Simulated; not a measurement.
# Ba3PN (model cell, started as antiperovskite): a soft mode frozen in, part 2 of 2

Which phase does Ba3PN (model cell, started as antiperovskite) fall into along its unstable mode, and how much energy does it gain?

DFT PBEsol, scalar-relativistic, plane waves, PAW; PAW set soft_1.

So far. Step 5 (Energy along the mode, all amplitudes (two of the runs …): The lowest of the steps tried is at 0.22 Å, 7.50 meV/atom below the parent; the bottom of the well need not coincide with a step. Step 7 (The new phase in its own primitive cell): The largest force component left is 0.80 meV/Å and the pressure is 0.000 GPa, within the tolerances set. The cell now holds 29.76 Å³/atom. The relaxed cell has a, b, c = 5.080, 7.432, 7.884 Å (conventional setting).

The structure was built from a prototype and need not be the compound's stable phase.

**8. Modes of the new phase, k-mesh 6×6×6, occupations fixed**

A relaxed structure may still be a saddle point, so its zone-centre modes are computed. The response to a homogeneous field gives the Born charges and the dielectric tensor.

File input.yaml:

```yaml
crystal:
  lattice:
    - [5.0795332619, 0.0, 0.0]
    - [0.0, 3.7160028768, 3.942246131]
    - [0.0, -3.7160028768, 3.942246131]
  atoms:
    - { symbol: P, position: [0.0, 0.0393257912, 0.0393257912] }
    - { symbol: "N", position: [0.5, 0.5414633643, 0.5414633643] }
    - { symbol: Ba, position: [0.5, 0.4842636815, 0.9945177223] }
    - { symbol: Ba, position: [0.5, 0.9945177223, 0.4842636815] }
    - { symbol: Ba, position: [0.0, 0.4679334613, 0.4679334613] }
kpoints:
  mp_grid: { grid: [6, 6, 6] }
hamiltonian:
  xc: pbesol
  pseudopotentials: { kind: paw, paw: { folder: soft_1 }, xc_functional: pbe }
scf:
  occupations: { method: fixed }
output:
  eigenvalues: true
phonons:
  method: dfpt
  dielectric: true
  rigid_motions: translations
```

Launch:

```sh
> dft run input.yaml --threads 4 --pin off --max-ram 16384MiB --backend cpu --events-out ev --progress --plain --runs-dir out
```

It took 3.9 min on 4 threads of Arm Neoverse V2, shared host; peak memory 2.4 GiB.

Numbers from this step:

```
sum-rule residual before enforcement                    : 6.84e-5 eV/Å²
miss of the charge sum rule                             : 0.004220 e
estimated error of the dielectric tensor                : 0.04151
estimated error of the Born charges                     : 0.02520 e
point group                                             : mm2
highest optical mode at the zone centre (no LO-TO term) : 311.3 cm⁻¹
lowest optical zone-centre mode                         : -28.15 cm⁻¹
mean high-frequency dielectric constant                 : 9.939
largest Born charge (third of the trace)                : -4.253 e
top of the zone-centre spectrum with the field          : 387.2 cm⁻¹
```

Patterns of degenerate modes are one choice out of their space. The modes at Γ (shares of kinetic energy by element, %) (negative means imaginary):

| mode | frequency (cm⁻¹) | symmetry | P % | N % | Ba % |
| --- | --- | --- | --- | --- | --- |
| 1 | -28.1 | B2 | 3 | 0 | 97 |
| 2 | 0.0 | acoustic | 7 | 3 | 90 |
| 3 | 0.0 | acoustic | 7 | 3 | 90 |
| 4 | 0.0 | acoustic | 7 | 3 | 90 |
| 5 | 28.2 | A2 | 0 | 0 | 100 |
| 6 | 54.7 | A1 | 4 | 1 | 95 |
| 7 | 62.0 | B2 | 77 | 1 | 23 |
| 8 | 78.3 | B1 | 35 | 15 | 51 |
| 9 | 96.5 | B1 | 58 | 14 | 28 |
| 10 | 112.7 | A1 | 82 | 0 | 18 |
| 11 | 120.7 | B2 | 13 | 2 | 85 |
| 12 | 132.5 | A1 | 7 | 3 | 90 |
| 13 | 177.9 | B1 | 0 | 69 | 31 |
| 14 | 308.4 | A1 | 0 | 93 | 7 |
| 15 | 311.3 | B2 | 0 | 94 | 5 |

Displacements in mode 1 (-28.1 cm⁻¹), the largest set to 1:
```
P1   0.00 -0.49  0.00
N2   0.00 -0.21  0.00
Ba3  0.00 -0.43 -0.44
Ba4  0.00 -0.43  0.44
Ba5  0.00  1.00  0.00
```

Displacements in mode 5 (28.2 cm⁻¹), the largest set to 1:
```
P1   0.00  0.00  0.00
N2   0.00  0.00  0.00
Ba3  1.00  0.00  0.00
Ba4 -1.00  0.00  0.00
Ba5  0.00  0.00  0.00
```

Optical modes at the zone centre, without and with the macroscopic field of the longitudinal modes; each column is sorted by frequency, so a row need not hold one and the same mode. Modes with and without the field, by row:

| rank among optical modes | no field (cm⁻¹) | q along (1, 0, 0) (cm⁻¹) | q along (0, 1, 0) (cm⁻¹) | q along (0, 0, 1) (cm⁻¹) |
| --- | --- | --- | --- | --- |
| 1 | -28.1 | -28.1 | -24.4 | -28.1 |
| 2 | 28.2 | 28.2 | 28.2 | 28.2 |
| 3 | 54.7 | 54.7 | 54.7 | 60.6 |
| 4 | 62 | 62 | 78.3 | 62 |
| 5 | 78.3 | 95.9 | 96.5 | 78.3 |
| 6 | 96.5 | 112.7 | 111.3 | 96.5 |
| 7 | 112.7 | 116.8 | 112.7 | 120.7 |
| 8 | 120.7 | 120.7 | 132.5 | 131.9 |
| 9 | 132.5 | 132.5 | 134.3 | 149.2 |
| 10 | 177.9 | 304.7 | 177.9 | 177.9 |
| 11 | 308.4 | 308.4 | 308.4 | 311.3 |
| 12 | 311.3 | 311.3 | 387.2 | 367.6 |

Born charge (rows field, columns displacement) (e), principal values of the symmetric part by kind of site:

| atom | atoms with these values | low | middle | high | mean |
| --- | --- | --- | --- | --- | --- |
| P1 | 1 | -3.63 | -3.51 | -3.33 | -3.49 |
| N2 | 1 | -4.64 | -4.47 | -3.64 | -4.25 |
| Ba3 | 2 | 2.23 | 2.23 | 3.31 | 2.59 |
| Ba5 | 1 | 1.83 | 2.18 | 3.69 | 2.57 |

In full for P1:

```
-3.51  0.00  0.00
 0.00 -3.63  0.00
 0.00  0.00 -3.33
```

High-frequency dielectric tensor:

```
10.17  0.00  0.00
 0.00 10.24  0.00
 0.00  0.00  9.41
```

Transverse modes; imaginary modes are left out. Lines of the infrared spectrum (strongest = 100):

| position (cm⁻¹) | label | relative intensity |
| --- | --- | --- |
| 28 | A2 | 0.0 |
| 55 | A1 | 3.8 |
| 62 | B2 | 37 |
| 78 | B1 | 53 |
| 96 | B1 | 1.2 |
| 113 | A1 | 26 |
| 121 | B2 | 2.5 |
| 132 | A1 | 0.4 |
| 178 | B1 | 94 |
| 308 | A1 | 70 |
| 311 | B2 | 100 |

Before it was imposed, the acoustic sum rule was missed by 6.8e-5 eV/Å² and the charge sum rule by 0.0042 e. Small misses are needed for a sound result but don't prove that mesh and cutoff are converged. The lowest optical mode is imaginary, 28.1i cm⁻¹, so the energy falls along it.

The log warns of the k mesh: “the force constants stand on the 6×6×6 k-mesh, whose period is 9.49 times the interband length at k = (0.0000, 0.0000, 0.0000), direct gap 0.505 eV, under 14: take them and everything formed from them as unconverged”.

**9. What came out**

```
unstable mode of the parent                                                      : q = (0, 0, 0), 227i cm⁻¹
depth at the lowest point sampled                                                : 7.50 meV/atom
largest atomic shift at that point                                               : 0.22 Å
space group reached (within 0.01 Å)                                              : Amm2
energy gained over the parent (first relaxation, on the mesh of the frozen mode) : 26.1 meV/atom
volume per atom, phase reached                                                   : 29.8 Å³
gap on the k-mesh, phase reached                                                 : 0.505 eV
lowest optical zone-centre mode, phase reached                                   : -28.1 cm⁻¹
highest optical mode at the zone centre (no LO-TO term), phase reached           : 311 cm⁻¹
```

In words: Along this mode the structure falls into Amm2, 26.1 meV/atom below the parent. At the parent's cell the well is 7.499 meV/atom deep on the steps tried, with its lowest point at a shift of 0.22 Å. Relaxing atoms and cell changes the gain by +18.59 meV/atom against the lowest step (energies at zero smearing). Most of the total comes from this relaxation. The new phase still has an imaginary mode at the zone centre of its cell, so it is a saddle point on the way to a lower structure. Of the 6 patterns followed to their end from this parent, this one ends 0.415 meV/atom above the lowest, P4mm. Another end point lies within 1 meV/atom; how such a difference moves with mesh and cutoff was not tested. Each path keeps the symmetry of its pattern, so a lower phase may lie along a pattern not tried. With the field response the log warns that the k mesh is coarse for the force constants too, so the frequencies may not be converged. With no gap, or one that is small against the smearing, the frequencies hang on the k mesh and the smearing, most of all near Kohn anomalies. Spin-orbit coupling is left out, which can matter for the heavy elements here. The PAW files were made for PBE and serve the other functionals too. The starting cell was built on a prototype and not taken from a measurement, so the phase need not exist.

[Logs are printed without paths, hosts, clocks, repeated set-up lines and the standing remarks that a program may print on its own settings, such as how far it seeks lower states.]

[Hosts, paths, dates, database ids (printed as entryN), source tags and the programs' standing remarks are cut or masked in the printed files.]
